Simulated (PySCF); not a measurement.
GeH8N2Si. Atoms are numbered in the order given.

```xyz
12

Si     1.6722     0.2655    -0.3582
N      2.8011     0.4608     0.9378
N      0.2413    -0.5126     0.2403
Ge    -1.5317    -0.1374    -0.1109
H      2.4429    -0.5074    -1.3812
H      1.1591     1.5113    -1.0097
H      2.5809     1.0247     1.7528
H      3.7990     0.4441     0.7539
H      0.3941    -1.3555     0.7913
H     -2.3441    -0.3645     1.1836
H     -2.1139    -1.0443    -1.2222
H     -1.6105     1.3348    -0.5522
```

Geometry optimised at B3LYP-D3(BJ)/def2-SVP. The structure was generated by enumeration, and PubChem lists no compound with its InChIKey, so it may never have been made. The values are those of a single conformer.

Calculation: TDDFT-B3LYP/def2-SVPD in PySCF.

Vertical excitations. 

Computed UV-visible absorptions:
| state | energy (eV) | λ (nm) | f | main pairs |
|---|---|---|---|---|
| S1 | 5.88 | 211 | 0.013 | HOMO→LUMO 93 % |
| S2 | 6.25 | 198 | 0.035 | HOMO→LUMO+1 60 %, HOMO−1→LUMO 17 %, HOMO→LUMO+2 11 %, HOMO−1→LUMO+2 9 % |
| S3 | 6.32 | 196 | 0.024 | HOMO→LUMO+1 35 %, HOMO−1→LUMO 28 %, HOMO→LUMO+2 18 %, HOMO−1→LUMO+1 12 % |
| S4 | 6.51 | 191 | 0.005 | HOMO→LUMO+2 59 %, HOMO−1→LUMO 38 % |
| S5 | 6.72 | 184 | 0.040 | HOMO−1→LUMO+1 41 %, HOMO−1→LUMO+2 32 %, HOMO−1→LUMO 10 %, HOMO→LUMO+2 8 % |
| S6 | 6.90 | 180 | 0.010 | HOMO−1→LUMO+1 42 %, HOMO−1→LUMO+2 38 %, HOMO→LUMO+3 15 % |
| S7 | 7.00 | 177 | 0.037 | HOMO→LUMO+3 76 %, HOMO−1→LUMO+2 14 % |
| S8 | 7.32 | 169 | 0.063 | HOMO→LUMO+4 85 % |
| S9 | 7.45 | 166 | 0.003 | HOMO−1→LUMO+3 71 %, HOMO→LUMO+5 13 % |
| S10 | 7.54 | 165 | 0.023 | HOMO→LUMO+5 71 %, HOMO−1→LUMO+3 12 % |
| T1 | 5.58 | 222 | 0 | HOMO→LUMO 78 % |
| T2 | 5.96 | 208 | 0 | HOMO→LUMO+2 34 %, HOMO−1→LUMO 23 %, HOMO−1→LUMO+2 15 %, HOMO→LUMO+1 12 % |
| T3 | 6.09 | 204 | 0 | HOMO→LUMO+1 70 %, HOMO→LUMO 11 % |
| T4 | 6.27 | 198 | 0 | HOMO→LUMO+2 44 %, HOMO−1→LUMO 40 % |
Triplets are in the Tamm–Dancoff approximation, which puts them higher than full response would, so one can lie above its singlet here.
